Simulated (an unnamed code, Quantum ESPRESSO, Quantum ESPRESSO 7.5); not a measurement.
**Ta2NOF MXene, 1 layer: biaxial strain by an ASE script**

Wanted: deformation of the bands of Ta2NOF MXene, 1 layer, driven from Python.

Calculated with Quantum ESPRESSO 7.5; plane-wave DFT, PBE, GBRV ultrasoft pseudopotentials (geometry by the unnamed code with PAW datasets; geometry under PBE).

Most raw output is cut from this account.

**1. The structure**

The cell holds 5 atoms: 1 F, 2 Ta, 1 N and 1 O. Its edges and angles: a = 3.155 Å, b = 3.155 Å, c = 19.751 Å, α = 90.0°, β = 90.0°, γ = 120.0°. It derives from Ta2NOF. Vacuum lies along c.

**2. Relaxation with the unnamed code**

The geometry comes first, from a plane-wave PAW code, so that the later runs on this slab share one structure.

input.yaml reads:

```yaml
crystal:
  lattice:
    - [3.15458, 0.0, 0.0]
    - [-1.57729, 2.7319464183, 0.0]
    - [0.0, 0.0, 19.7509642334]
  atoms:
    - { symbol: F, position: [0.3333333333, 0.6666666667, 0.3797282964] }
    - { symbol: Ta, position: [0.6666666667, 0.3333333333, 0.4326576932] }
    - { symbol: "N", position: [0.0, 0.0, 0.4956780707] }
    - { symbol: Ta, position: [0.3333333333, 0.6666666667, 0.5586984483] }
    - { symbol: O, position: [0.6666666667, 0.3333333333, 0.6202717036] }
kpoints:
  mp_grid: { grid: [12, 12, 1] }
hamiltonian:
  xc: pbe
scf:
  occupations: { method: fermi_dirac, width: 0.05 }
  convergence: { dr2_threshold: 1.0e-08 }
efield:
  axis: 3
  dipole_correction: true
  ramp_position: 0.97
  ramp_width: 0.04
relax:
  f_tol: 0.01
  cell: { fix: [c, alpha, beta] }
output:
  write_potential: true
  write_density: true
  volumetric_format: npy
```

Command:

```bash
$ dft run input.yaml --threads 2 --pin off --max-ram 4096MiB --backend cpu --events-out ev --progress --plain --runs-dir out
```

It took 55 s on 2 threads of Arm Neoverse N1, shared host; peak memory 0.45 GiB.

The steps of the relaxation:

```csv
step,energy less that of the first step (eV),largest force component (eV/Å),pressure (GPa),volume (Å³)
1,0.0000,6.6075,-1.12,170.22
2,-1.2451,1.8832,0.48,170.62
3,-1.3648,0.4792,0.92,170.08
4,-1.3704,0.1891,-0.31,171.65
5,-1.3719,0.0716,-0.05,171.43
6,-1.3722,0.0059,0.00,171.37
7*,-1.3738,0.0061,0.02,171.37
```

Relaxation steps marked * repeat the geometry before them on a plane-wave basis chosen anew for their cell, so energy and pressure can jump there.

```csv
cell as run,before,after,change
a (Å),3.155,3.165,+0.3 %
b (Å),3.155,3.165,+0.3 %
```

The atoms that moved most (Å, along periodic axes as changes of fractional coordinates times the final cell, across vacuum about the mean position):

```csv
atom,dx,dy,dz,length
Ta2,0.000,0.000,0.243,0.243
O5,0.000,0.000,-0.158,0.158
F1,0.000,0.000,-0.135,0.135
N3,0.000,0.000,0.040,0.040
Ta4,0.000,0.000,0.009,0.009
```

The relaxed structure:

```xyz
5
Lattice="3.1652 0.0000 0.0000 -1.5826 2.7412 0.0000 0.0000 0.0000 19.7510" Properties=species:S:1:pos:R:3
F     0.0000    1.8275    7.3652
Ta    1.5826    0.9137    8.7884
N     0.0000    0.0000    9.8302
Ta    0.0000    1.8275   11.0442
O     1.5826    0.9137   12.0932
```

Read from the output:

```
free energy                     : -21627.4660 eV
energy at zero smearing         : -21627.4609 eV
smearing term TS                : 0.01007 eV
Fermi energy                    : 2.534 eV
symmetry operations             : 6
work function of the upper face : 5.027 eV
work function of the lower face : 3.979 eV
dipole along the normal         : -0.05028 e·Å
```

**3. The script**

Under ESM bc1 levels count from the vacuum, or from the mean of the two vacuum levels where the sheet has a dipole, so band edges at unlike strains can be compared.

Level of this step: plane-wave DFT, PBE, GBRV ultrasoft pseudopotentials (Quantum ESPRESSO 7.5).

run.py reads:

```python
import json
import numpy as np
from ase import Atoms
from ase.calculators.espresso import Espresso, EspressoProfile

profile = EspressoProfile(command='mpirun -n 2 pw.x -nk 2', pseudo_dir='../pseudo')
pseudopotentials = {'F': 'f_pbe_v1.4.uspp.F.UPF', 'N': 'n_pbe_v1.2.uspp.F.UPF', 'O': 'o_pbe_v1.2.uspp.F.UPF', 'Ta': 'ta_pbe_v1.uspp.F.UPF'}
system = {'ecutwfc': 40, 'ecutrho': 200, 'occupations': 'smearing', 'smearing': 'fd', 'degauss': 0.002}


def calculator(name, kpts, **extra):
    data = dict(control=dict(tprnfor=True, verbosity='high', disk_io='none'),
                system=system | extra,
                electrons=dict(conv_thr=1e-09, mixing_beta=0.4, mixing_mode='plain',
                               electron_maxstep=100))
    return Espresso(profile=profile, directory=name, pseudopotentials=pseudopotentials, kpts=kpts, input_data=data)


def centre(atoms):
    z = atoms.positions[:, 2]
    atoms.positions[:, 2] -= (z.max() + z.min()) / 2  # ESM wants the slab about z = 0
    return atoms

sheet = Atoms(
    ['F', 'Ta', 'N', 'Ta', 'O'],
    scaled_positions=[
        [0.3333333333, 0.6666666667, 0.3729044558],
        [0.6666666667, 0.3333333333, 0.4449612847],
        [0.0000000000, 0.0000000000, 0.4977074324],
        [0.3333333333, 0.6666666667, 0.5591749761],
        [0.6666666667, 0.3333333333, 0.6122860633]],
    cell=[
        [3.165238897766, 0.000000000000, 0.000000000000],
        [-1.582619448883, 2.741177294512, 0.000000000000],
        [0.000000000000, 0.000000000000, 19.750964233400]],
    pbc=True)

rows = []
for strain in [-0.03, -0.015, 0.0, 0.015, 0.03]:
    atoms = sheet.copy()
    atoms.set_cell(sheet.cell.array * [[1 + strain], [1 + strain], [1]], scale_atoms=True)
    atoms = centre(atoms)
    atoms.calc = calculator(f's{strain:+.3f}', (12, 12, 1), assume_isolated='esm', esm_bc='bc1', nbnd=26)
    energy = atoms.get_potential_energy()
    levels = np.array([atoms.calc.get_eigenvalues(kpt=i) for i in range(len(atoms.calc.get_ibz_k_points()))])
    top, bottom = levels[:, 21].max(), levels[:, 22].min()
    direct = (levels[:, 22] - levels[:, 21]).min()
    rows.append([strain, energy, top, bottom, direct])
    print(f'strain {strain:+.3f}: E = {energy:.5f} eV, valence top {top:.3f}, conduction bottom {bottom:.3f}, '
          f'gap {bottom - top:.3f}, least direct gap {direct:.3f} eV')

x, energy, top, bottom, direct = np.array(rows).T
area = np.linalg.norm(np.cross(*sheet.cell[:2]))
stiffness = np.polyfit(x, energy, 2)[0] / area * 16.0218  # C11 + C12, heights clamped
print(f'valence and conduction edges move by {np.polyfit(x, top, 1)[0]:.2f} and {np.polyfit(x, bottom, 1)[0]:.2f} eV per unit biaxial strain')
print(f'C11 + C12 with clamped heights: {stiffness:.1f} N/m')
json.dump(dict(rows=rows, stiffness=stiffness), open('result.json', 'w'))
```

Command:

```bash
$ OMP_NUM_THREADS=1 python run.py
```

Read from the output:

```
biaxial stiffness : 407.5 N/m
```

Table of band edge from the vacuum level by biaxial strain:

```csv
biaxial strain (%),valence top (eV),conduction bottom (eV)
-3.00,-3.22,-4.99
-1.50,-3.19,-4.99
0.00,-3.23,-5.03
1.50,-3.44,-5.09
3.00,-3.64,-5.17
```

The gap by biaxial strain:

```csv
biaxial strain (%),on the mesh (eV),least direct (eV)
-3.00,-1.76,0.239
-1.50,-1.80,0.136
0.00,-1.80,0.0385
1.50,-1.64,0.0514
3.00,-1.52,0.134
```

The energy over the lowest by biaxial strain:

```csv
biaxial strain (%),energy over the lowest (meV)
-3.00,224
-1.50,55.6
0.00,0
1.50,43.1
3.00,173
```

**4. The script: PBE, SSSP efficiency**

Level of this step: plane-wave DFT, PBE, SSSP efficiency pseudopotentials (Quantum ESPRESSO 7.5).

run.py is the input of step 3 with these lines changed:

```diff
@@ -6,4 +6,4 @@
 profile = EspressoProfile(command='mpirun -n 2 pw.x -nk 2', pseudo_dir='../pseudo')
-pseudopotentials = {'F': 'f_pbe_v1.4.uspp.F.UPF', 'N': 'n_pbe_v1.2.uspp.F.UPF', 'O': 'o_pbe_v1.2.uspp.F.UPF', 'Ta': 'ta_pbe_v1.uspp.F.UPF'}
-system = {'ecutwfc': 40, 'ecutrho': 200, 'occupations': 'smearing', 'smearing': 'fd', 'degauss': 0.002}
+pseudopotentials = {'F': 'f_pbe_v1.4.uspp.F.UPF', 'N': 'N.pbe-n-radius_5.UPF', 'O': 'O.pbe-n-kjpaw_psl.0.1.UPF', 'Ta': 'Ta_pbe_v1.uspp.F.UPF'}
+system = {'ecutwfc': 45, 'ecutrho': 360, 'occupations': 'smearing', 'smearing': 'fd', 'degauss': 0.002}
```

Command:

```bash
$ OMP_NUM_THREADS=1 python run.py
```

Numbers from this step:

| Property | Result |
| --- | --- |
| biaxial stiffness | 406.1 N/m |

Table of band edge from the vacuum level by biaxial strain:

```csv
biaxial strain (%),valence top (eV),conduction bottom (eV)
-3.00,-3.23,-4.99
-1.50,-3.20,-4.99
0.00,-3.23,-5.03
1.50,-3.45,-5.09
3.00,-3.65,-5.17
```

The gap by biaxial strain:

```csv
biaxial strain (%),on the mesh (eV),least direct (eV)
-3.00,-1.76,0.240
-1.50,-1.80,0.136
0.00,-1.80,0.0393
1.50,-1.64,0.0504
3.00,-1.52,0.133
```

The energy over the lowest by biaxial strain:

```csv
biaxial strain (%),energy over the lowest (meV)
-3.00,217
-1.50,52.5
0.00,0
1.50,46.0
3.00,179
```

**5. By hand**

Under equal strain ε in the plane, E = A (C11 + C12) ε². From the points at ±1.5 %: d²E/dε² = (55.62 + 43.12 − 2 × 0.00) meV / 0.015² = 439 eV, and 439/(2 × 8.676 Å²) × 16.02 = 405 N/m.

**6. What came out**

| Property | Result |
| --- | --- |
| C11 + C12, heights clamped, PBE, GBRV ultrasoft | 408 N/m |
| C11 + C12, heights clamped, PBE, SSSP efficiency | 406 N/m |

**Reading.** The sheet's biaxial stiffness comes to 408 N/m (PBE, GBRV ultrasoft). The bands overlap at every strain: the sheet is a metal, and edges by band count are no gaps. Heights are clamped under strain, which makes a sheet with several atomic planes too stiff. Semilocal gaps are too small. The sheet carries a dipole, so the two faces have unlike vacuum levels and the zero lies between them. Spin-orbit coupling is left out; depending on the atoms that carry the levels of interest, it can split and shift them by tenths of an eV to an eV or more.

[Logs are printed without paths, hosts, clocks, repeated set-up lines and the standing remarks that a program may print on its own settings, such as how far it seeks lower states.]

[Hosts, paths, dates, database ids (printed as entryN), source tags and the programs' standing remarks are cut or masked in the printed files.]

[Maps of the electrostatic potential energy from the unnamed code leave out the sawtooth potential of an applied field or a dipole correction, so their vacuum need not be flat; planar profiles and work functions include it.]
